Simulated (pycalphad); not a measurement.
Source of the numbers: pycalphad with the COST 507 light-alloy database (1999); pressure 1 atm. These are 1990s assessments: newer ones move some temperatures and phases. Amounts are mole fractions of atoms.

Question: Give the equilibrium state of Sn-31.76Zn (wt.%) at 550 K.

Answer: 
```
T = 550.00 K, P = 101325 Pa, N = 1 mol of atoms
G = -29104 J/mol, H = 14573 J/mol, S = 79.41 J/(mol K)  (SER reference)
chemical potentials (J/mol): Sn -32475, Zn -25116
phase             fraction      x(Sn)      x(Zn)
LIQUID              0.7777     0.6965     0.3035
HCP_ZN              0.2223     0.0012     0.9988
```

Question: Give the equilibrium state of Sn-31.76Zn (wt.%) at 450 K.

Answer: 
```
T = 450.00 K, P = 101325 Pa, N = 1 mol of atoms
G = -21971 J/mol, H = 4177 J/mol, S = 58.11 J/(mol K)  (SER reference)
chemical potentials (J/mol): Sn -23979, Zn -19596
phase             fraction      x(Sn)      x(Zn)
BCT_A5              0.5447     0.9948     0.0052
HCP_ZN              0.4553     0.0003     0.9997
```

HCP_ZN is hcp (Zn); BCT_A5 is bct (Sn).
